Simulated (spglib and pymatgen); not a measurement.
## LaCN₂F structure problem

LaCN$_{2}$F: orthorhombic, a = 3.8980 Å, b = 8.7761 Å, c = 7.8663 Å, α = 90.00°, β = 90.00°, γ = 90.00°.

**Question.** Compute d for (010) and (-1 3 0) and their interplanar angle.

**Answer.** d(010) = 8.776 Å, d(-1 3 0) = 2.340 Å, angle between normals 36.9°; both lie in the zone [001].

**Question.** Compute d for (001) and (1 1 -1) and their interplanar angle.

**Answer.** d(001) = 7.866 Å, d(1 1 -1) = 3.245 Å, angle between normals 114.4°; both lie in the zone [-1 1 0].

**Question.** Compute d for (3 0 -1) and (3 -2 2) and their interplanar angle.

**Answer.** d(3 0 -1) = 1.282 Å, d(3 -2 2) = 1.188 Å, angle between normals 31.5°; both lie in the zone [-2 -9 -6].

Structure: Materials Project mp-556405, relaxed with DFT. (spglib and pymatgen; tolerance 0.01 Å.)
